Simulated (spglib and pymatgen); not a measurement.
## Hg₂NO₄: a form to analyse

This cell was written in a non-standard basis with a shifted origin.

```xyz
28
Lattice="7.5444 0.0000 -11.4971 -5.5789 0.0000 0.0000 3.6134 6.6970 11.4971" Properties=species:S:1:pos:R:3 pbc="T T T"
Hg     8.0449     5.0883     0.2021
Hg     4.8923     6.2888     8.0669
Hg     0.2962     3.1113     2.3184
Hg    -1.8916     2.9403     3.6171
Hg     2.5001     1.7398    -0.0152
Hg     1.4833     4.3119     5.9507
Hg     2.7045     6.4598     9.3656
Hg     3.4828     0.9634    -5.7637
N      5.2888     6.5174     1.3718
N      4.2735     6.2313     4.5637
N      5.2562     3.1689    -1.1849
N      6.2715     2.8828    -4.3767
O      2.7589     0.3594    -9.7715
O     -1.2348     3.9074     6.3594
O      4.1727     3.7079    -1.5387
O      1.2202     6.0606     7.0383
O      5.3801     5.7869     4.1847
O      2.2029     3.3396     1.2897
O      5.1649     2.4384    -3.9978
O      0.7978     6.6881    10.3943
O      5.3268     5.4928     0.6108
O      3.1900     5.6922     4.2099
O     -3.7984     2.7121     4.6457
O      1.7762     2.3437    -4.0229
O      0.6221     0.5589    -6.1724
O      6.3629     3.6133    -1.5638
O      6.1476     0.2648    -9.7463
O     -0.3606     2.1443    -0.4239
```

Q: Find the space group, the conventional cell and the occupied Wyckoff positions.

A: Monoclinic, point group 2/m, Pearson symbol mP28; the primitive cell holds 28 atoms. Sites, in one of the equivalent choices of origin:

Space group P2₁/c (No. 14); a = 5.579 Å, b = 6.697 Å, c = 11.664 Å, α = 90.00°, β = 99.70°, γ = 90.00°

```
atom  site  symmetry       x       y       z
----  ----  --------  ------  ------  ------
Hg      4e         1  0.5003  0.1920  0.2594
Hg      4e         1  0.1762  0.4872  0.4435
N       4e         1  0.0421  0.9786  0.3612
O       4e         1  0.0256  0.1316  0.2950
O       4e         1  0.4864  0.4531  0.3541
O       4e         1  0.7529  0.3982  0.1080
O       4e         1  0.1447  0.4123  0.1058
```

Coordinates from mp-5824 of the Materials Project (computed, not measured). Analysis: spglib and pymatgen, 0.01 Å.
